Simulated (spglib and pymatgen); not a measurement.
# CsAuCl3 in Pm-3m

Space group Pm-3m (No. 221); a = b = c = 5.207 Å, α = β = γ = 90.00°

```tsv
atom	site	symmetry	x	y	z
Cs	1b	m-3m	0.5000	0.5000	0.5000
Au	1a	m-3m	0.0000	0.0000	0.0000
Cl	3d	4/mm.m	0.0000	0.0000	0.5000
```

In a 2×2×2 supercell of the conventional cell, repeated periodically, the Cl atom at (0.0000, 0.0000, 0.5000) of the first cell is removed; no atom relaxes.

Q: What space group results, and how do the sites split?

A: Tetragonal, point group 4/mmm (order 16, from 48), Pearson symbol tP39. (No energy is implied.) Sites in one of the equivalent settings:

Space group P4/mmm (No. 123); a = b = c = 10.4137 Å, α = β = γ = 90.00°

| atom | site | symmetry | x | y | z |
|---|---|---|---|---|---|
| Cs | 4j | m.2m | 0.2500 | 0.2500 | 0.0000 |
| Cs | 4k | m.2m | 0.2500 | 0.2500 | 0.5000 |
| Au | 2g | 4mm | 0.0000 | 0.0000 | 0.2500 |
| Au | 4i | 2mm. | 0.0000 | 0.5000 | 0.2500 |
| Au | 2h | 4mm | 0.5000 | 0.5000 | 0.2500 |
| Cl | 1b | 4/mmm | 0.0000 | 0.0000 | 0.5000 |
| Cl | 2f | mmm. | 0.0000 | 0.5000 | 0.0000 |
| Cl | 2e | mmm. | 0.0000 | 0.5000 | 0.5000 |
| Cl | 1c | 4/mmm | 0.5000 | 0.5000 | 0.0000 |
| Cl | 1d | 4/mmm | 0.5000 | 0.5000 | 0.5000 |
| Cl | 8s | .m. | 0.0000 | 0.2500 | 0.2500 |
| Cl | 8t | .m. | 0.2500 | 0.5000 | 0.2500 |

Structure: Materials Project mp-23026, relaxed with DFT. By spglib and pymatgen, symprec 0.01 Å.
